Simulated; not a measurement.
Input (B3LYP-D3(BJ)/def2-TZVP):

Input for the program:
```yaml
crystal:
  periodic: [false, false, false]
  atoms:
    - {symbol: Si, position_ang: [-0.00000000, -0.00000000, -0.60350061]}
    - {symbol: F, position_ang: [0.00000000, 0.00000000, 0.93877873]}
basis:
  gaussian:
    orbitals: def2-TZVP
hamiltonian:
  xc: b3lyp
  dispersion: d3bj
total_charge: 1
phonons: {temperatures: {t_min: 298.15, t_max: 298.15, t_step: 100}}
```

Output:

```
Functional definition: B3LYP
integrals: 0.01 GiB planned
417 factors; their error is unknown
mean field: 0.13 GiB planned
mean field evaluation 1: about -10572.8676 eV, gradient 1.0e2 eV
mean field evaluation 2: about -10393.8583 eV, gradient 2.6e2 eV
mean field evaluation 4: about -10588.2243 eV, gradient 4.8e0 eV
mean field evaluation 8: about -10588.2849 eV, gradient 1.3e-1 eV
mean field -10588.28491617 eV, -389.1122936719 hartree, gradient 5.1e-5 eV, S^2 0.000000; 0 other end points of the search recorded, 0 dependent functions left out
the calculation of the forces begins
reference -10588.28507047 eV, -389.1122993425 hartree; 11, 11 occupied and 57, 57 virtual orbitals, 417 factors
these checks for a lower state are left out or cut short: stability, starts, cluster_reference, orbital_swaps, neighbouring_geometries, increment
integrals: 0.01 GiB planned
417 factors; their error is unknown
mean field: 0.13 GiB planned
mean field evaluation 16: about -10588.2502 eV, gradient 1.4e-1 eV
mean field -10588.28491617 eV, -389.1122936720 hartree, gradient 6.1e-7 eV, S^2 0.000000; 0 other end points of the search recorded, 0 dependent functions left out
the calculation of the forces begins
reference -10588.28507048 eV, -389.1122993426 hartree; 11, 11 occupied and 57, 57 virtual orbitals, 417 factors
these checks for a lower state are left out or cut short: stability, starts, cluster_reference, orbital_swaps, neighbouring_geometries, increment
integrals: 0.01 GiB planned
417 factors; their error is unknown
mean field: 0.13 GiB planned
mean field -10588.28491617 eV, -389.1122936720 hartree, gradient 6.1e-7 eV, S^2 0.000000; 0 other end points of the search recorded, 0 dependent functions left out
the calculation of the forces begins
reference -10588.28507048 eV, -389.1122993426 hartree; 11, 11 occupied and 57, 57 virtual orbitals, 417 factors
these checks for a lower state are left out or cut short: stability, starts, cluster_reference, orbital_swaps, neighbouring_geometries, increment
integrals: 0.01 GiB planned
417 factors; their error is unknown
mean field: 0.13 GiB planned
mean field evaluation 32: about -10588.2849 eV, gradient 6.4e-5 eV
mean field -10588.28491617 eV, -389.1122936720 hartree, gradient 6.1e-7 eV, S^2 0.000000; 0 other end points of the search recorded, 0 dependent functions left out
the calculation of the forces begins
reference -10588.28507048 eV, -389.1122993426 hartree; 11, 11 occupied and 57, 57 virtual orbitals, 417 factors
these checks for a lower state are left out or cut short: stability, starts, cluster_reference, orbital_swaps, neighbouring_geometries, increment
integrals: 0.01 GiB planned
417 factors; their error is unknown
mean field: 0.13 GiB planned
mean field -10588.28491617 eV, -389.1122936720 hartree, gradient 6.1e-7 eV, S^2 0.000000; 0 other end points of the search recorded, 0 dependent functions left out
the calculation of the forces begins
reference -10588.28507048 eV, -389.1122993426 hartree; 11, 11 occupied and 57, 57 virtual orbitals, 417 factors
these checks for a lower state are left out or cut short: stability, starts, cluster_reference, orbital_swaps, neighbouring_geometries, increment
integrals: 0.01 GiB planned
417 factors; their error is unknown
mean field: 0.13 GiB planned
mean field -10588.28477635 eV, -389.1122885336 hartree, gradient 7.8e-7 eV, S^2 0.000000; 0 other end points of the search recorded, 0 dependent functions left out
the calculation of the forces begins
reference -10588.28493061 eV, -389.1122942027 hartree; 11, 11 occupied and 57, 57 virtual orbitals, 417 factors
these checks for a lower state are left out or cut short: stability, starts, cluster_reference, orbital_swaps, neighbouring_geometries, increment
integrals: 0.01 GiB planned
417 factors; their error is unknown
mean field: 0.13 GiB planned
mean field -10588.28478473 eV, -389.1122888417 hartree, gradient 7.8e-7 eV, S^2 0.000000; 0 other end points of the search recorded, 0 dependent functions left out
the calculation of the forces begins
reference -10588.28493908 eV, -389.1122945137 hartree; 11, 11 occupied and 57, 57 virtual orbitals, 417 factors
these checks for a lower state are left out or cut short: stability, starts, cluster_reference, orbital_swaps, neighbouring_geometries, increment
integrals: 0.01 GiB planned
417 factors; their error is unknown
mean field: 0.13 GiB planned
mean field evaluation 64: about -10588.2849 eV, gradient 1.6e-6 eV
mean field -10588.28491617 eV, -389.1122936720 hartree, gradient 6.1e-7 eV, S^2 0.000000; 0 other end points of the search recorded, 0 dependent functions left out
the calculation of the forces begins
reference -10588.28507048 eV, -389.1122993426 hartree; 11, 11 occupied and 57, 57 virtual orbitals, 417 factors
these checks for a lower state are left out or cut short: stability, starts, cluster_reference, orbital_swaps, neighbouring_geometries, increment
integrals: 0.01 GiB planned
417 factors; their error is unknown
mean field: 0.13 GiB planned
mean field -10588.28491617 eV, -389.1122936720 hartree, gradient 6.1e-7 eV, S^2 0.000000; 0 other end points of the search recorded, 0 dependent functions left out
the calculation of the forces begins
reference -10588.28507048 eV, -389.1122993426 hartree; 11, 11 occupied and 57, 57 virtual orbitals, 417 factors
these checks for a lower state are left out or cut short: stability, starts, cluster_reference, orbital_swaps, neighbouring_geometries, increment
integrals: 0.01 GiB planned
417 factors; their error is unknown
mean field: 0.13 GiB planned
mean field -10588.28491617 eV, -389.1122936720 hartree, gradient 6.1e-7 eV, S^2 0.000000; 0 other end points of the search recorded, 0 dependent functions left out
the calculation of the forces begins
reference -10588.28507048 eV, -389.1122993426 hartree; 11, 11 occupied and 57, 57 virtual orbitals, 417 factors
these checks for a lower state are left out or cut short: stability, starts, cluster_reference, orbital_swaps, neighbouring_geometries, increment
integrals: 0.01 GiB planned
417 factors; their error is unknown
mean field: 0.13 GiB planned
mean field -10588.28491617 eV, -389.1122936720 hartree, gradient 6.1e-7 eV, S^2 0.000000; 0 other end points of the search recorded, 0 dependent functions left out
the calculation of the forces begins
reference -10588.28507048 eV, -389.1122993426 hartree; 11, 11 occupied and 57, 57 virtual orbitals, 417 factors
these checks for a lower state are left out or cut short: stability, starts, cluster_reference, orbital_swaps, neighbouring_geometries, increment
integrals: 0.01 GiB planned
417 factors; their error is unknown
mean field: 0.13 GiB planned
mean field -10588.28478473 eV, -389.1122888417 hartree, gradient 7.8e-7 eV, S^2 0.000000; 0 other end points of the search recorded, 0 dependent functions left out
the calculation of the forces begins
reference -10588.28493908 eV, -389.1122945137 hartree; 11, 11 occupied and 57, 57 virtual orbitals, 417 factors
these checks for a lower state are left out or cut short: stability, starts, cluster_reference, orbital_swaps, neighbouring_geometries, increment
integrals: 0.01 GiB planned
417 factors; their error is unknown
mean field: 0.13 GiB planned
mean field evaluation 96: about -10588.2500 eV, gradient 1.7e-1 eV
mean field -10588.28477635 eV, -389.1122885336 hartree, gradient 7.8e-7 eV, S^2 0.000000; 0 other end points of the search recorded, 0 dependent functions left out
the calculation of the forces begins
reference -10588.28493061 eV, -389.1122942027 hartree; 11, 11 occupied and 57, 57 virtual orbitals, 417 factors
Total energy: -10588.30993841 eV, -389.1132132223 hartree
Atom 0 at    -0.000000    -0.000000    -0.603501 Å, force     0.000000     0.000000    -0.001098 eV/Å
Atom 1 at     0.000000     0.000000     0.938779 Å, force    -0.000000    -0.000000     0.001098 eV/Å
Dipole moment:     0.000000    -0.000000    -0.711525 e Å
Vibrations: 1020.54 cm⁻¹, zero-point energy 0.063265 eV
```
